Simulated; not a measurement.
A thermal frame of AlN (zinc blende; a metastable form), cell Al32N32, started from the crystal, held near 7 GPa [in the run: it stayed crystalline; mean temperature 297 K (target 300 K); density 3.35 g/cm³, volume -3 % from the start crystal's], from MD with r2SCAN at 300 K. These are r2SCAN (plane waves, PAW) values and carry that method's errors.

```
Quantity                                          Result
-----------------  -------------------------------------
plane-wave cutoff                                 500 eV
k-points                                          Γ only
Fermi-Dirac width                               0.026 eV
spin               not polarised; no spin-orbit coupling
```

A check of the k-sampling: on the last frame of the same run a denser mesh moved the r2SCAN forces by 0.011 eV/Å rms, the static pressure by 0.11 GPa and the free energy by -13 meV/atom.

```yaml
crystal:
  lattice:
    - [8.65986, 0.00000, 0.00000]
    - [0.00000, 8.65986, 0.00000]
    - [0.00000, 0.00000, 8.65986]
  atoms:
    - { symbol: N, position: [0.12066, 0.14305, 0.36578] }
    - { symbol: N, position: [0.12374, 0.39379, 0.13012] }
    - { symbol: N, position: [0.37942, 0.14002, 0.13108] }
    - { symbol: N, position: [0.38643, 0.40327, 0.37081] }
    - { symbol: Al, position: [0.99549, 0.01568, 0.00257] }
    - { symbol: Al, position: [0.99922, 0.27508, 0.24996] }
    - { symbol: Al, position: [0.25429, 0.01207, 0.25097] }
    - { symbol: Al, position: [0.25388, 0.26037, 0.00480] }
    - { symbol: N, position: [0.11892, 0.14404, 0.87977] }
    - { symbol: N, position: [0.12934, 0.39137, 0.62124] }
    - { symbol: N, position: [0.36826, 0.13829, 0.62512] }
    - { symbol: N, position: [0.36913, 0.39208, 0.87564] }
    - { symbol: Al, position: [0.99516, 0.02030, 0.50497] }
    - { symbol: Al, position: [0.99870, 0.26009, 0.75260] }
    - { symbol: Al, position: [0.25399, 0.01018, 0.75068] }
    - { symbol: Al, position: [0.25114, 0.26879, 0.49155] }
    - { symbol: N, position: [0.12344, 0.63946, 0.37803] }
    - { symbol: N, position: [0.12939, 0.89354, 0.13040] }
    - { symbol: N, position: [0.37187, 0.63535, 0.11891] }
    - { symbol: N, position: [0.37535, 0.88406, 0.37874] }
    - { symbol: Al, position: [0.00094, 0.51140, 0.00055] }
    - { symbol: Al, position: [0.00285, 0.76936, 0.24848] }
    - { symbol: Al, position: [0.24908, 0.52362, 0.25834] }
    - { symbol: Al, position: [0.25460, 0.76644, 0.00523] }
    - { symbol: N, position: [0.12116, 0.64804, 0.87449] }
    - { symbol: N, position: [0.12782, 0.89381, 0.63041] }
    - { symbol: N, position: [0.37475, 0.63651, 0.62757] }
    - { symbol: N, position: [0.37557, 0.88779, 0.87446] }
    - { symbol: Al, position: [0.00761, 0.51649, 0.50216] }
    - { symbol: Al, position: [0.00015, 0.77208, 0.74700] }
    - { symbol: Al, position: [0.24989, 0.52625, 0.74999] }
    - { symbol: Al, position: [0.25456, 0.76290, 0.50903] }
    - { symbol: N, position: [0.61987, 0.14526, 0.37479] }
    - { symbol: N, position: [0.62549, 0.39686, 0.13058] }
    - { symbol: N, position: [0.86961, 0.14185, 0.12935] }
    - { symbol: N, position: [0.86986, 0.40008, 0.37213] }
    - { symbol: Al, position: [0.50127, 0.01668, 0.00106] }
    - { symbol: Al, position: [0.50277, 0.27265, 0.25400] }
    - { symbol: Al, position: [0.74629, 0.01554, 0.24778] }
    - { symbol: Al, position: [0.75065, 0.25836, 0.00321] }
    - { symbol: N, position: [0.62249, 0.13531, 0.87027] }
    - { symbol: N, position: [0.61477, 0.39417, 0.62857] }
    - { symbol: N, position: [0.87547, 0.14174, 0.62177] }
    - { symbol: N, position: [0.87273, 0.38276, 0.87485] }
    - { symbol: Al, position: [0.50775, 0.00878, 0.49944] }
    - { symbol: Al, position: [0.49504, 0.26379, 0.74951] }
    - { symbol: Al, position: [0.75149, 0.01448, 0.74606] }
    - { symbol: Al, position: [0.74362, 0.26314, 0.49864] }
    - { symbol: N, position: [0.62626, 0.64888, 0.38091] }
    - { symbol: N, position: [0.61567, 0.88780, 0.12981] }
    - { symbol: N, position: [0.88004, 0.65128, 0.11985] }
    - { symbol: N, position: [0.87007, 0.89677, 0.37848] }
    - { symbol: Al, position: [0.50063, 0.51939, 0.00359] }
    - { symbol: Al, position: [0.49558, 0.76261, 0.24735] }
    - { symbol: Al, position: [0.74536, 0.52640, 0.24880] }
    - { symbol: Al, position: [0.75424, 0.76849, 0.99576] }
    - { symbol: N, position: [0.63670, 0.64549, 0.87800] }
    - { symbol: N, position: [0.63114, 0.88779, 0.62509] }
    - { symbol: N, position: [0.87343, 0.64668, 0.62365] }
    - { symbol: N, position: [0.87365, 0.89886, 0.87125] }
    - { symbol: Al, position: [0.50971, 0.52506, 0.50503] }
    - { symbol: Al, position: [0.50077, 0.76572, 0.75288] }
    - { symbol: Al, position: [0.75269, 0.51195, 0.74895] }
    - { symbol: Al, position: [0.75261, 0.76899, 0.49589] }
```

**Question.** Give the forces on atoms 1, 7, 18, 19, 21, 22, 31, 36, 39, 44, 46, 52, 55, 56, 57, 63 (eV/Å), the static pressure (no kinetic part), the Kohn-Sham gap at the supercell's Γ point.

**Answer.** 
```tsv
atom	Fx Fy Fz
N1	0.686 -0.223 1.188
Al7	-0.304 0.831 0.854
N18	-0.354 -0.325 -1.012
N19	0.176 1.048 1.491
Al21	-0.099 0.814 -0.417
Al22	-0.389 0.074 0.950
Al31	-0.777 -2.081 0.820
N36	0.193 -0.639 0.803
Al39	-0.295 0.071 0.706
N44	0.214 0.658 0.215
Al46	-0.508 0.332 0.181
N52	1.055 -0.221 -0.909
Al55	1.118 -0.148 0.167
Al56	-0.161 0.789 0.706
N57	-1.830 -1.041 -0.692
Al63	-0.086 0.594 0.143
```
- static pressure (no kinetic part) = 6.82 GPa
- Kohn-Sham gap at the supercell's Γ point = 3.74 eV
